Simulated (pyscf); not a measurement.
Structures and frequencies: ωB97X-D3(BJ)/def2-SVP in PySCF.

**Question.** Estimate the classical barrier height and the reaction energy of water (H₂O) + H₂N–Ti(OH)(OH)–OH → HO–Ti(OH)(OH)–OH + ammonia (NH₃) at ωB97M-D3(BJ)/def2-TZVP. The step runs on the singlet surface, breaks H–O, N–Ti and forms O–Ti, H–N; take the separated reactants as zero.

**Answer.** ΔE‡ = -3.1 kJ/mol, ΔE = -59.5 kJ/mol. Zero-point energy shifts the barrier by +3.7 kJ/mol. It is a four-centre exchange, with an imaginary mode of 1066i cm⁻¹. On the reactant side the descent ends in a bound adduct, 40.3 kJ/mol under the separated species and 31.7 kJ/mol under the saddle at ωB97X-D3(BJ)/def2-TZVP. On the product side the descent ends in an adduct with a N–Ti contact (not fully relaxed), 62.6 kJ/mol under the separated species and 112.6 kJ/mol under the saddle at ωB97X-D3(BJ)/def2-TZVP. At ωB97M-D3(BJ) the saddle lies under the separated reactants, which points to a path from their complex (located at ωB97X-D3(BJ) alone). What is counted as broken (N–Ti) persists as a longer contact in the product adduct; parting that adduct is a step of its own. This is the saddle that the search found; another between the same sides may lie lower.
